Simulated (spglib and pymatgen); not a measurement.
# DyMg₂Cu₉ in P6₃/mmc

Space group P6₃/mmc (No. 194); a = 4.947 Å, b = 4.947 Å, c = 16.060 Å, α = 90.00°, β = 90.00°, γ = 120.00°

```
atom  site  symmetry       x       y       z
----  ----  --------  ------  ------  ------
Dy      2d      -6m2  0.6667  0.3333  0.2500
Mg      4f       3m.  0.6667  0.3333  0.0322
Cu     12k       .m.  0.1679  0.3358  0.1234
Cu      2b      -6m2  0.0000  0.0000  0.2500
Cu      2a      -3m.  0.0000  0.0000  0.0000
Cu      2c      -6m2  0.3333  0.6667  0.2500
```

In the conventional cell, repeated periodically, the Cu atom at (0.3333, 0.6667, 0.2500) of the first cell is removed; no atom relaxes.

**Question.** Give the symmetry of the changed crystal and its independent sites.

**Answer.** Hexagonal, point group -6m2 (order 12, from 24), Pearson symbol hP23. Geometry alone; nothing is said of energy. Sites in one of the equivalent settings:

Space group P-6m2 (No. 187); a = b = 4.947 Å, c = 16.060 Å, α = β = 90.00°, γ = 120.00°

```
atom  site  symmetry       x       y       z
----  ----  --------  ------  ------  ------
Dy      1d      -6m2  0.3333  0.6667  0.5000
Dy      1e      -6m2  0.6667  0.3333  0.0000
Mg      2i       3m.  0.6667  0.3333  0.2178
Mg      2h       3m.  0.3333  0.6667  0.2822
Cu      6n       .m.  0.1679  0.3358  0.1266
Cu      6n       .m.  0.3358  0.1679  0.3734
Cu      1b      -6m2  0.0000  0.0000  0.5000
Cu      1a      -6m2  0.0000  0.0000  0.0000
Cu      2g       3m.  0.0000  0.0000  0.2500
Cu      1f      -6m2  0.6667  0.3333  0.5000
```

The structure is the DFT-relaxed one (GGA, GGA+U or r2SCAN) of Materials Project entry mp-13225. Analysis: spglib and pymatgen, 0.01 Å.
